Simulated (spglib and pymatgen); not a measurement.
Film: HoIn5Rh, P4/mmm (No. 123), a = b = 4.6303 Å, c = 7.4073 Å, α = β = γ = 90.00°.

Substrate: TiO2, P4₂/mnm (No. 136), a = b = 4.5998 Å, c = 2.9592 Å, α = β = γ = 90.00°; face (100).

Q: Find a small coincidence cell for low-index faces of HoIn5Rh on TiO2 (100), and its misfit.

A: This is not unique; one that fits is lattice matching after Zur and McGill, cells up to 250 Å², about 3 % in length and 1 % in angle, strain as put on the film; geometry alone, chemistry at the interface ignored.

```csv
film face,film meshes,substrate meshes,area (Å²),side 1 (Å),side 2 (Å),angle (°),strain 1 (%),strain 2 (%)
(001),5,8,108.9,4.60,23.67,90.0,-0.7,+2.3
(100),2,5,68.1,4.60,14.80,90.0,-0.7,-0.1
(110),5,18,245.0,14.99,16.41,84.9,-0.4,+1.3
(101),1,3,40.8,4.60,8.88,90.0,-0.7,+1.6
```

TiO2: Coordinates from mp-2657 of the Materials Project (computed, not measured).

The structure is the DFT-relaxed one (GGA, GGA+U or r2SCAN) of Materials Project entry mp-12940. (spglib and pymatgen; tolerance 0.01 Å.)
